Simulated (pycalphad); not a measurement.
An equivalent pycalphad script:

```python
from pycalphad import Database, equilibrium, calculate, variables as v
import numpy as np
db = Database('COST507.tdb')
comps = ['LI', 'AL', 'VA']
phases = ['AL2LI3', 'AL4LI9', 'ALLI', 'BCC_A2', 'FCC_A1', 'LIQUID']
eq = equilibrium(db, comps, phases, {v.X('AL'): 0.1913, v.T: np.arange(1600, 349, -40), v.P: 101325, v.N: 1}, output=['HM', 'SM'])
```

Source of the numbers: pycalphad with the COST 507 light-alloy database (1999); pressure 1 atm. The data set is of 1999 and partly superseded. Phase fractions are per mole of atoms.

Results at three of the temperatures:

```
T = 1440.00 K, P = 101325 Pa, N = 1 mol of atoms
G = -87489 J/mol, H = 31218 J/mol, S = 82.44 J/(mol K)  (SER reference)
chemical potentials (J/mol): Li -83251, Al -105405
phase             fraction      x(Li)      x(Al)
LIQUID              1.0000     0.8087     0.1913
```

```
T = 880.00 K, P = 101325 Pa, N = 1 mol of atoms
G = -45056 J/mol, H = 14738 J/mol, S = 67.95 J/(mol K)  (SER reference)
chemical potentials (J/mol): Li -40930, Al -62498
phase             fraction      x(Li)      x(Al)
LIQUID              1.0000     0.8087     0.1913
```

```
T = 560.00 K, P = 101325 Pa, N = 1 mol of atoms
G = -26063 J/mol, H = 284 J/mol, S = 47.05 J/(mol K)  (SER reference)
chemical potentials (J/mol): Li -19742, Al -52785
phase             fraction      x(Li)      x(Al)
AL4LI9              0.5390     0.6923     0.3077
LIQUID              0.4610     0.9448     0.0552
```

Changes of the phase set, refined by bisection:

```tsv
T (K)	phases above	phases below
755.2	liquid	AL2LI3 + liquid
607.6	AL2LI3 + liquid	AL4LI9 + liquid
447.9	AL4LI9 + liquid	AL4LI9 + bcc
```

Database names, with the compositions (at.%) that they take in these runs: AL2LI3: Li 60 Al 40; AL4LI9: Li 69 Al 31.
